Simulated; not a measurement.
Subject: the energy of configuration A over configuration B. The value is E(A) − E(B).

Cell A: a slab of composition Ti18AgN18 built on Ti (hcp, P6₃/mmc) (0001), with 18 atoms on that crystal's sites, 37 atoms, hexagonal cell of 8.82 Å (67.4 Å²), symmetry P3m1 within 0.02 Å, 5.2 Å thick under 16 Å of vacuum, in-plane vectors held at the crystal's; planes from bottom to top: Ti9 | N9 | Ti9 | N9 | Ag, its two faces unlike (dipole correction applied); foreign atoms: three times N bound to 6 Ti at 1.96–2.38 Å; three times N bound to 3 Ti at 1.89 Å; three times N bound to 3 Ti at 1.88–1.90 Å; three times N bound to 6 Ti at 1.95–2.36 Å; AgN3 bound through N to 3 Ti at 1.89–2.01 Å; three times N bound to 6 Ti at 1.93–2.25 Å; partly filled levels (a metallic host or states in the gap) with PBE; spin state with PBE: run without spin, k-point mesh 5×5×1.
```yaml
crystal:
  lattice:
    - [8.81956, 0.00000, 0.00000]
    - [-4.40978, 7.63796, 0.00000]
    - [0.00000, 0.00000, 21.03836]
  atoms:
    - { symbol: Ti, position: [0.12271, 0.22802, 0.38442] }
    - { symbol: N, position: [0.99884, 0.00116, 0.42832] }
    - { symbol: Ti, position: [0.22556, 0.11471, 0.50587] }
    - { symbol: N, position: [0.11026, 0.22180, 0.54535] }
    - { symbol: Ti, position: [0.11213, 0.55760, 0.38473] }
    - { symbol: N, position: [0.99884, 0.33101, 0.42832] }
    - { symbol: Ti, position: [0.22556, 0.44419, 0.50587] }
    - { symbol: N, position: [0.11043, 0.55419, 0.54415] }
    - { symbol: Ti, position: [0.11213, 0.88787, 0.38473] }
    - { symbol: N, position: [0.99710, 0.66522, 0.42994] }
    - { symbol: Ti, position: [0.22222, 0.77778, 0.50683] }
    - { symbol: N, position: [0.11043, 0.88957, 0.54415] }
    - { symbol: Ti, position: [0.44666, 0.22665, 0.37708] }
    - { symbol: N, position: [0.33478, 0.00290, 0.42994] }
    - { symbol: Ti, position: [0.55581, 0.11471, 0.50587] }
    - { symbol: N, position: [0.44557, 0.22448, 0.54693] }
    - { symbol: Ti, position: [0.44666, 0.55334, 0.37708] }
    - { symbol: N, position: [0.33476, 0.33404, 0.43457] }
    - { symbol: Ti, position: [0.55556, 0.44444, 0.49436] }
    - { symbol: N, position: [0.44557, 0.55443, 0.54693] }
    - { symbol: Ti, position: [0.44240, 0.88787, 0.38473] }
    - { symbol: N, position: [0.33478, 0.66522, 0.42994] }
    - { symbol: Ti, position: [0.55581, 0.77444, 0.50587] }
    - { symbol: N, position: [0.44581, 0.88957, 0.54415] }
    - { symbol: Ti, position: [0.77198, 0.22802, 0.38442] }
    - { symbol: N, position: [0.66899, 0.00116, 0.42832] }
    - { symbol: Ti, position: [0.88889, 0.11111, 0.50535] }
    - { symbol: N, position: [0.77820, 0.22180, 0.54535] }
    - { symbol: Ti, position: [0.77335, 0.55334, 0.37708] }
    - { symbol: N, position: [0.66596, 0.33404, 0.43457] }
    - { symbol: Ti, position: [0.88529, 0.44419, 0.50587] }
    - { symbol: N, position: [0.77552, 0.55443, 0.54693] }
    - { symbol: Ti, position: [0.77198, 0.87729, 0.38442] }
    - { symbol: N, position: [0.66596, 0.66524, 0.43457] }
    - { symbol: Ti, position: [0.88529, 0.77444, 0.50587] }
    - { symbol: N, position: [0.77820, 0.88974, 0.54535] }
    - { symbol: Ag, position: [0.55556, 0.44444, 0.62565] }
```

Cell B: a slab of composition Ti18AgN18 built on Ti (hcp, P6₃/mmc) (0001), with 18 atoms on that crystal's sites, 37 atoms, hexagonal cell of 8.82 Å (67.4 Å²), symmetry P3m1 within 0.02 Å, 5.1 Å thick under 16 Å of vacuum, in-plane vectors held at the crystal's; planes from bottom to top: Ti9 | N9 | Ti9 | N9 | Ag; foreign atoms: six times N bound to 6 Ti at 1.95–2.32 Å; AgN3 bound through N to 3 Ti at 1.89–1.94 Å; three times N bound to 3 Ti at 1.89–1.91 Å; N bound to 6 Ti at 1.96–2.37 Å; N bound to 6 Ti at 2.02–2.20 Å; three times N bound to 3 Ti at 1.89 Å and others; partly filled levels (a metallic host or states in the gap) with PBE; spin state with PBE: run without spin, k-point mesh 5×5×1.
```xyz
37
Lattice="8.8196 0.0000 0.0000 -4.4098 7.6380 0.0000 0.0000 0.0000 20.8731" Properties=species:S:1:pos:R:3 pbc="T T T"
Ti     0.0428     1.7221     7.9829
N      0.0050     0.0139     9.0726
Ti     1.4699     0.8541    10.5547
N      0.0004     1.6975    11.4952
Ti    -1.4557     4.2351     8.0307
N     -1.4554     2.5433     9.0726
Ti     0.0047     3.3919    10.5547
N     -1.4629     4.2392    11.4418
Ti    -2.9399     6.8058     8.0307
N     -2.9399     5.0920     8.9862
Ti    -1.4653     5.9433    10.6360
N     -2.9399     6.7974    11.4418
Ti     2.8970     1.7221     7.9829
N      2.9349     0.0139     9.0726
Ti     4.3961     0.8566    10.6423
N      2.9395     1.6975    11.4952
Ti     1.4699     4.1939     7.9829
N      1.4699     2.5460     9.1563
Ti     2.9352     3.3919    10.5547
N      1.4699     4.2429    11.4952
Ti    -0.0289     6.7726     8.1071
N      0.0095     5.0807     9.0726
Ti     1.4699     5.9248    10.6423
N      0.0036     6.7914    11.4646
Ti     5.8797     1.7307     8.1071
N      5.8797     0.0000     9.0152
Ti     7.3633     0.8566    10.6423
N      5.8797     1.6932    11.4646
Ti     4.3955     4.2351     8.0307
N      4.3953     2.5433     9.0726
Ti     5.8797     3.3893    10.6360
N      4.4027     4.2392    11.4418
Ti     2.9688     6.7726     8.1071
N      2.9303     5.0807     9.0726
Ti     4.4052     5.9433    10.6360
N      2.9363     6.7914    11.4646
Ag     1.4699     2.5460    13.1134
```

All numbers come from an electronic-structure code, plane waves with PAW, the program's default PAW set, cutoff 420 eV, 500 eV for r2SCAN. The structures are at rest with PBE, within the held lattices; other levels are single points on them. Neutral cells; Fermi-Dirac smearing of at most 0.10 eV in the solids, energies taken to zero width. The lattices are those relaxed with PBE or held as stated, so at other levels the solids can be strained, which adds to the spread. Larger cells are relaxed from a start prepared with the learned potential CHGNet, on a coarser mesh till forces fall under 0.03 eV/Å, which some starts already meet. A dispersion term (D3(BJ), or D4 for r2SCAN) was computed beside these levels and is taken off wherever the name lacks it. Nuclei at rest; no vibrational terms. The structures are the rest points that the relaxations reached, not proven lowest. Values are for these cell sizes. Cell A has symmetry P3m1 within 0.02 Å and got no random move, so less symmetric positions, which may lie lower, weren't tried. Cell B has symmetry P3m1 within 0.02 Å and got no random move, so less symmetric positions, which may lie lower, weren't tried.

Levels: PBE, LDA, PBEsol, RPBE, r2SCAN, r2SCAN+D4.

### Question
Do the levels agree on which is lower?

### Answer
A: PBE (-0.12), PBEsol (-0.07), RPBE (-0.15); too close to call: LDA (-0.04), r2SCAN (-0.05), r2SCAN+D4 (-0.04) (values in eV; within 0.05 eV of zero counts as too close to call). The levels shown span 0.11 eV, from RPBE (-0.15) to LDA (-0.04).
